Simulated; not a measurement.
DFT, PBE, plane waves, the program's default PAW files: Al(100) slab of 4 layers, 2x2, O adatom, atoms displaced (Al16O), unrelaxed, 17 atoms. Basis and mesh were picked for this test and aren't claimed converged.

cell: 5.73, 5.73, 17.68 Å; 90, 90, 90°
distance to the nearest atom: 2.07 to 2.83 Å
task: single point
k mesh: 4×4×1
hamiltonian.xc: pbe
kind of files: paw
scf.occupations.method: fermi_dirac
scf.occupations.width: 0.05 eV
scf.initial_density.chi_scale: 0.1
output.forces: true
binding of workers (--pin): off
k-point pools (--kpoint-pools): 1
memory maximum (--max-ram): 8GiB
accuracy: medium (default)
basis.precision: auto (default)
basis.xc_grid: 2 (default)
scf.eigensolver.kind: auto (default)
scf.convergence.dr2_threshold: 1e-07 (default)
scf.lower_state_search: light (default)
k-points after symmetry: 10
bands at the start: 44
electrons: 54
plane waves at Γ: 11351
cutoff (eV): 420
FFT grid: 40×40×120
symmetry operations: 1

One run each.

All on 4 threads. Base settings, kept where nothing else is said: scf.mixing.algorithm = auto (default), scf.mixing.preconditioner = auto (default), scf.algorithm = auto (default) (scf.mixing.beta, scf.mixing.ndim, scf.mixing.q_tf not set). The settings tried:…
- scf.mixing.preconditioner = ldos
- scf.mixing.algorithm = anderson
- scf.mixing.algorithm = broyden, scf.mixing.preconditioner = kerker, scf.mixing.q_tf = 0.5 1/Å
- scf.mixing.algorithm = anderson, scf.mixing.ndim = 4
- scf.mixing.ndim = 16
- scf.mixing.algorithm = broyden, scf.mixing.beta = 0.7
- scf.mixing.algorithm = broyden, scf.mixing.beta = 0.3
- scf.mixing.preconditioner = none
- scf.algorithm = direct_min
- scf.mixing.algorithm = broyden, scf.mixing.preconditioner = none
- scf.mixing.algorithm = anderson, scf.mixing.ndim = 1
- scf.mixing.ndim = 4
- scf.mixing.preconditioner = kerker_dos
- scf.mixing.algorithm = broyden, scf.mixing.preconditioner = kerker, scf.mixing.q_tf = 1.5 1/Å
- scf.mixing.preconditioner = local_kerker
- scf.mixing.algorithm = msr1
- scf.mixing.algorithm = broyden, scf.mixing.beta = 0.1
- scf.mixing.algorithm = broyden
- scf.mixing.preconditioner = kerker
- the base settings
- scf.mixing.algorithm = broyden, scf.mixing.preconditioner = kerker
- scf.mixing.algorithm = broyden, scf.mixing.beta = 1
- scf.mixing.algorithm = anderson, scf.mixing.ndim = 16

Which settings need the fewest SCF iterations, which the most, and do any fail to converge?

Fewest SCF iterations: scf.algorithm = direct_min (9). Most among those that reach the base run's result: scf.mixing.algorithm = anderson, scf.mixing.ndim = 1 (41). All converged. In the base run the program took: scf.mixing.algorithm MSR1, scf.mixing.preconditioner LDOS, scf.eigensolver.kind band_cg, --slots 4.

```json
[
 {"setting": "scf.algorithm = direct_min", "SCF iterations": "9", "applications of H to a band": "59219", "end": "converged"},
 {"setting": "the base settings", "SCF iterations": "14", "applications of H to a band": "32568", "end": "converged"},
 {"setting": "scf.mixing.algorithm = msr1", "SCF iterations": "14", "applications of H to a band": "32568", "end": "converged"},
 {"setting": "scf.mixing.preconditioner = ldos", "SCF iterations": "14", "applications of H to a band": "32568", "end": "converged"},
 {"setting": "scf.mixing.ndim = 4", "SCF iterations": "14", "applications of H to a band": "32483", "end": "converged"},
 {"setting": "scf.mixing.ndim = 16", "SCF iterations": "14", "applications of H to a band": "32581", "end": "converged"},
 {"setting": "scf.mixing.algorithm = broyden", "SCF iterations": "15", "applications of H to a band": "34620", "end": "converged"},
 {"setting": "scf.mixing.algorithm = anderson", "SCF iterations": "15", "applications of H to a band": "32605", "end": "converged"},
 {"setting": "scf.mixing.preconditioner = local_kerker", "SCF iterations": "15", "applications of H to a band": "21466", "end": "converged"},
 {"setting": "scf.mixing.algorithm = broyden, scf.mixing.beta = 1", "SCF iterations": "15", "applications of H to a band": "34620", "end": "converged"},
 {"setting": "scf.mixing.algorithm = broyden, scf.mixing.beta = 0.7", "SCF iterations": "16", "applications of H to a band": "28097", "end": "converged"},
 {"setting": "scf.mixing.algorithm = anderson, scf.mixing.ndim = 4", "SCF iterations": "16", "applications of H to a band": "32822", "end": "converged"},
 {"setting": "scf.mixing.algorithm = broyden, scf.mixing.beta = 0.3", "SCF iterations": "17", "applications of H to a band": "22231", "end": "converged"},
 {"setting": "scf.mixing.algorithm = anderson, scf.mixing.ndim = 16", "SCF iterations": "17", "applications of H to a band": "34452", "end": "converged"},
 {"setting": "scf.mixing.algorithm = broyden, scf.mixing.preconditioner = none", "SCF iterations": "19", "applications of H to a band": "39486", "end": "converged"},
 {"setting": "scf.mixing.algorithm = broyden, scf.mixing.preconditioner = kerker, scf.mixing.q_tf = 0.5 1/Å", "SCF iterations": "19", "applications of H to a band": "33163", "end": "converged"},
 {"setting": "scf.mixing.preconditioner = none", "SCF iterations": "20", "applications of H to a band": "40380", "end": "converged"},
 {"setting": "scf.mixing.preconditioner = kerker_dos", "SCF iterations": "20", "applications of H to a band": "25592", "end": "converged"},
 {"setting": "scf.mixing.preconditioner = kerker", "SCF iterations": "23", "applications of H to a band": "26810", "end": "converged"},
 {"setting": "scf.mixing.algorithm = broyden, scf.mixing.preconditioner = kerker, scf.mixing.q_tf = 1.5 1/Å", "SCF iterations": "23", "applications of H to a band": "26711", "end": "converged"},
 {"setting": "scf.mixing.algorithm = broyden, scf.mixing.preconditioner = kerker", "SCF iterations": "28", "applications of H to a band": "32301", "end": "converged"},
 {"setting": "scf.mixing.algorithm = broyden, scf.mixing.beta = 0.1", "SCF iterations": "31", "applications of H to a band": "38844", "end": "converged"},
 {"setting": "scf.mixing.algorithm = anderson, scf.mixing.ndim = 1", "SCF iterations": "41", "applications of H to a band": "163401", "end": "converged"}
]
```

An iteration's cost differs between solvers, so these counts don't give the time.

Keys are those of the program.
